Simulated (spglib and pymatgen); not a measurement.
# Er2MgSi2: one structure

A powder of Er$_{2}$MgSi$_{2}$ is tetragonal.

Simulated powder pattern, Cu Kα1, λ = 1.54056 Å (kinematic, ideal powder, no thermal factors, no anomalous dispersion; the 18 strongest lines at most, above 1 %, up to 2θ = 90°):

```tsv
2θ (°)	I/Imax (%)
17.66	9.0
21.34	35
25.07	25
28.09	47
33.15	45
35.55	100
40.14	18
43.47	16
52.56	18
53.16	19
54.83	9.6
57.93	27
59.51	16
60.65	11
71.02	16
72.44	8.4
74.63	12
82.50	8.0
```

Q: Index the lines and give the lattice centring and cell parameters.

A: Centring P, a = 7.0976 Å, b = 7.0976 Å, c = 4.1602 Å, α = 90.00°, β = 90.00°, γ = 90.00°. Lines: 17.66° (110), 21.34° (001), 25.07° (200), 28.09° (210), 33.15° (201), 35.55° (211), 40.14° (310), 43.47° (002), 52.56° (212), 53.16° (410), 54.83° (330), 57.93° (411), 59.51° (331), 60.65° (312), 71.02° (412), 72.44° (332), 74.63° (213), 82.50° (531). The structure behind the pattern has space group P4/mbm (No. 127); the lines alone need not fix it.

Structure: Materials Project mp-1206813, relaxed with DFT. By spglib and pymatgen, symprec 0.01 Å.
